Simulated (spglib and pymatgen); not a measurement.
In₂CuAgS₄ in I-4

Space group I-4 (No. 82); a = 5.740 Å, b = 5.740 Å, c = 11.407 Å, α = 90.00°, β = 90.00°, γ = 90.00°

```csv
atom,site,symmetry,x,y,z
In,2c,-4..,0.0000,0.5000,0.2500
In,2b,-4..,0.0000,0.0000,0.5000
Cu,2a,-4..,0.0000,0.0000,0.0000
Ag,2d,-4..,0.5000,0.0000,0.2500
S,8g,1,0.2599,0.2679,0.3831
```

In the conventional cell, repeated periodically, the Ag atom at (0.5000, 0.0000, 0.2500) of the first cell is removed; no atom relaxes.

**Question.** Give the symmetry of the changed crystal and its independent sites.

**Answer.** Tetragonal, point group -4 (order 4, from 4), Pearson symbol tP15. (No energy is implied.) Sites in one of the equivalent settings:

Space group P-4 (No. 81); a = b = 5.740 Å, c = 11.407 Å, α = β = γ = 90.00°

```
atom  site  symmetry       x       y       z
----  ----  --------  ------  ------  ------
In      1c      -4..  0.5000  0.5000  0.0000
In      2g       2..  0.5000  0.0000  0.2500
Cu      2g       2..  0.0000  0.5000  0.2500
S       4h         1  0.2401  0.7321  0.1331
In      1b      -4..  0.0000  0.0000  0.5000
Ag      1d      -4..  0.5000  0.5000  0.5000
S       4h         1  0.2321  0.2599  0.3669
```

Coordinates from mp-1224138 of the Materials Project (computed, not measured). Worked out with spglib and pymatgen to 0.01 Å.
